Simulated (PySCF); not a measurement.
Gas-phase reaction: 2 TaCl₅ + 2 NH + 2 H → 2 TaCl₄NH₂ + Cl₂

Energies from PySCF, thermal terms from the rigid-rotor harmonic-oscillator model, ideal gas at 1 bar. † marks an energy on the PBE0/def2-TZVP geometry and frequencies; other levels use their own. MP2 freezes the core. Open shells (unrestricted): NH (multiplicity 3), H (multiplicity 2); the rest are closed-shell singlets. B3LYP is the form with VWN-RPA correlation. Ta: scalar-relativistic def2 core potential, no spin-orbit coupling. TaCl₄NH₂: computed as isolated molecules; such fragments, hydroxides, amides, oligomers or adducts are transient or little studied in the gas. MP2 isn't extrapolated to the basis-set limit; its ΔH°(298 K) is -930.8 kJ in def2-SVP and -1006.5 kJ in def2-TZVPP. The harmonic model lacks anharmonicity and excited electronic states, which grow with temperature; levels with a mode under 35 cm⁻¹ are left out. Soft modes under 120 cm⁻¹ make the harmonic entropy rough for TaCl₅, TaCl₄NH₂.

| level | ΔE electronic, kJ | ΔH°(298 K), kJ | ΔS°(298 K), J/K | ΔG°(600 K), kJ |
|---|---|---|---|---|
| B3LYP/def2-TZVP† | -1076 | -1001 | -358 | -782 |
| HF/def2-TZVP† | -652 | -577 | -358 | -358 |
| MP2/def2-SVP† | -1005 | -931 | -358 | -712 |
| MP2/def2-TZVPP† | -1081 | -1006 | -358 | -787 |
| PBE/def2-SVP | -1086 | -1015 | -354 | -799 |
| PBE0/def2-QZVP† | -1073 | -998 | -358 | -779 |
| PBE0/def2-SVP† | -1050 | -975 | -358 | -756 |
| PBE0/def2-TZVP | -1066 | -992 | -358 | -773 |
| r2SCAN/def2-TZVP† | -1053 | -978 | -358 | -759 |
| ωB97M-V/def2-TZVP† | -1103 | -1029 | -358 | -810 |
| ωB97X-V/def2-TZVP† | -1102 | -1028 | -358 | -809 |
ΔH° is lowest at ωB97M-V/def2-TZVP† and highest at HF/def2-TZVP†. No reference value is set beside these.
